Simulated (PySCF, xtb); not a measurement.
Bonds broken one at a time in the series B F-OH. Isolated molecules, 0 K electronic values unless said otherwise. One relaxed conformer stands for each flexible species; it need not be the lowest. Strings in code marks are SMILES.

Quantity: homolytic bond dissociation enthalpy at 298 K (no spin–orbit term), in kJ/mol. Enthalpy corrections at 298 K come from GFN2-xTB frequencies (xtb).

Case: B–F bond of `OB(F)F` (H–O–B–F torsion 180°), giving `O[B]F` (H–O–B–F torsion 0°) and `[F]`. Geometry of `OB(F)F` (neutral, multiplicity 1, Å):

```xyz
5

O      0.8280    -0.5895    -0.0043
B     -0.3838    -0.0051     0.0014
F     -1.4654    -0.7565     0.0038
F     -0.5339     1.3138     0.0047
H      1.5552     0.0373    -0.0056
```

Predict the homolytic bond dissociation enthalpy at 298 K (no spin–orbit term) from PBE0-D4/def2-TZVP (PySCF).

696.8 kJ/mol.
